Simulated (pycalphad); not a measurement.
All values are pycalphad results on the COST 507 light-alloy database (1999) (1 atm), not direct measurements. These are 1990s assessments: newer ones move some temperatures and phases. Amounts are mole fractions of atoms.

Question: Give the equilibrium state of Al-1.98Sn-0.26Zn (at.%) at 840 K.

Answer: 
```
T = 840.00 K, P = 101325 Pa, N = 1 mol of atoms
G = -33081 J/mol, H = 15670 J/mol, S = 58.04 J/(mol K)  (SER reference)
chemical potentials (J/mol): Al -32433, Sn -59676, Zn -74263
phase             fraction      x(Al)      x(Sn)      x(Zn)
FCC_A1              0.9641     0.9957     0.0019     0.0024
LIQUID              0.0359     0.4908     0.5004     0.0088
```

Question: Give the equilibrium state of Al-1.98Sn-0.26Zn (at.%) at 500 K.

Answer: FCC_A1, fraction 0.980, with <0.01 Sn, 0.26 Zn at.%; BCT_A5, fraction 0.020, with 99.0 Sn, 0.04 Zn at.%.

FCC_A1 is fcc; BCT_A5 is bct (Sn).
